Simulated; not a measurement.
composition SiGe, cell Si32Ge32, first heated far above this temperature, then brought to it, at a temperature that wasn't checked against the liquidus, so perhaps supercooled [in the run: it was liquid; mean temperature 1341 K (target 1350 K); density 3.88 g/cm³; mean pressure -0.5 GPa against a target of 0; one k-point, which a denser mesh shifts by 0.1 GPa in pressure and 0.10 eV/Å in forces]. The atoms began on random sites, so units and networks may differ from a laboratory melt's. Bonds are counted up to Ge-Ge 3.50 Å, Ge-Si 3.34 Å, Si-Si 3.18 Å.

Problem. What distribution of Ge-Ge-Ge angles does PBE give?

Solution. mean 98°, standard deviation 33°.
```
angle (°) | p (1/°)
      1.5 |  0.0000
      4.5 |  0.0000
      7.5 |  0.0000
     10.5 |  0.0000
     13.5 |  0.0000
     16.5 |  0.0000
     19.5 |  0.0000
     22.5 |  0.0000
     25.5 |  0.0000
     28.5 |  0.0000
     31.5 |  0.0000
     34.5 |  0.0000
     37.5 |  0.0000
     40.5 | # 0.0003
     43.5 | ##### 0.0019
     46.5 | ############## 0.0054
     49.5 | ##################### 0.0078
     52.5 | ############################ 0.0105
     55.5 | ############################## 0.0113
     58.5 | ############################ 0.0104
     61.5 | ########################### 0.0102
     64.5 | ######################### 0.0093
     67.5 | ######################### 0.0094
     70.5 | ########################### 0.0100
     73.5 | ######################### 0.0094
     76.5 | ########################## 0.0098
     79.5 | ########################### 0.0102
     82.5 | ############################ 0.0105
     85.5 | ############################ 0.0104
     88.5 | ############################ 0.0106
     91.5 | ############################ 0.0104
     94.5 | ########################## 0.0098
     97.5 | ############################ 0.0104
    100.5 | ########################### 0.0100
    103.5 | ######################### 0.0092
    106.5 | ########################## 0.0096
    109.5 | ########################## 0.0097
    112.5 | ######################## 0.0091
    115.5 | ####################### 0.0085
    118.5 | ###################### 0.0081
    121.5 | ##################### 0.0080
    124.5 | ##################### 0.0078
    127.5 | #################### 0.0077
    130.5 | ################## 0.0069
    133.5 | ################### 0.0070
    136.5 | ################## 0.0067
    139.5 | ################# 0.0062
    142.5 | ############### 0.0057
    145.5 | ############## 0.0052
    148.5 | ############# 0.0050
    151.5 | ############# 0.0049
    154.5 | ########## 0.0038
    157.5 | ######### 0.0035
    160.5 | ######### 0.0032
    163.5 | ######## 0.0028
    166.5 | ###### 0.0024
    169.5 | ##### 0.0017
    172.5 | #### 0.0015
    175.5 | ## 0.0008
    178.5 | # 0.0002
```
